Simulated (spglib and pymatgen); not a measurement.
## DyAs structure problem

```cif
data_As4Dy4
_chemical_formula_sum 'Dy4 As4'
_space_group_name_H-M_alt 'Fm-3m'
_space_group_IT_number 225
_space_group_name_Hall '-F 4 2 3'
_cell_length_a 5.80653
_cell_length_b 5.80653
_cell_length_c 5.80653
_cell_angle_alpha 90.000
_cell_angle_beta 90.000
_cell_angle_gamma 90.000
loop_
_atom_site_label
_atom_site_type_symbol
_atom_site_symmetry_multiplicity
_atom_site_Wyckoff_symbol
_atom_site_fract_x
_atom_site_fract_y
_atom_site_fract_z
_atom_site_occupancy
Dy1 Dy 4 b 0.50000 0.50000 0.50000 1
As1 As 4 a 0.00000 0.00000 0.00000 1
```

### Question
List the strongest reflections for Cu Kα1 radiation (λ = 1.54056 Å).

### Answer
Simulated powder pattern, Cu Kα1, λ = 1.54056 Å (kinematic, ideal powder, no thermal factors, no anomalous dispersion; the 30 strongest lines at most, above 1 %, up to 2θ = 90°):

| 2θ (°) | d (Å) | I/Imax (%) | hkl |
|---|---|---|---|
| 26.57 | 3.352 | 23 | (111) |
| 30.77 | 2.903 | 100 | (200) |
| 44.07 | 2.053 | 75 | (220) |
| 52.20 | 1.751 | 12 | (311) |
| 54.71 | 1.676 | 26 | (222) |
| 64.10 | 1.452 | 12 | (400) |
| 70.65 | 1.332 | 4.8 | (331) |
| 72.78 | 1.298 | 34 | (420) |
| 81.07 | 1.185 | 25 | (422) |
| 87.15 | 1.117 | 3.9 | (511)+(333) |

The structure is the DFT-relaxed one (GGA, GGA+U or r2SCAN) of Materials Project entry mp-2627. Worked out with spglib and pymatgen to 0.01 Å.
